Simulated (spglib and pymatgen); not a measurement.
**Li6Ni2N3 in Amm2**

Space group Amm2 (No. 38); a = 3.523 Å, b = 11.236 Å, c = 6.461 Å, α = β = γ = 90.00°

| atom | site | symmetry | x | y | z |
|---|---|---|---|---|---|
| Li | 4e | m.. | 0.5000 | 0.1618 | 0.4961 |
| Li | 4e | m.. | 0.5000 | 0.1258 | 0.1359 |
| Li | 2b | mm2 | 0.5000 | 0.5000 | 0.2252 |
| Li | 2a | mm2 | 0.0000 | 0.0000 | 0.3685 |
| Ni | 4d | m.. | 0.0000 | 0.3170 | 0.3193 |
| N | 2b | mm2 | 0.5000 | 0.5000 | 0.8651 |
| N | 4e | m.. | 0.5000 | 0.3179 | 0.3194 |

How many optical modes are there at Γ, of which symmetry, and which show in IR and Raman spectra?

Point group mm2, 11 atoms in the primitive cell, 33 modes. Γ = 11A1 + 4A2 + 7B1 + 11B2. Acoustic: A1 + B1 + B2. IR active: 10A1 + 6B1 + 10B2. Raman active: 10A1 + 4A2 + 6B1 + 10B2. Silent: none. (Labels as in phonopy's character tables, standard setting.)

Coordinates from mp-1222476 of the Materials Project (computed, not measured). Analysis: spglib and pymatgen, 0.01 Å.
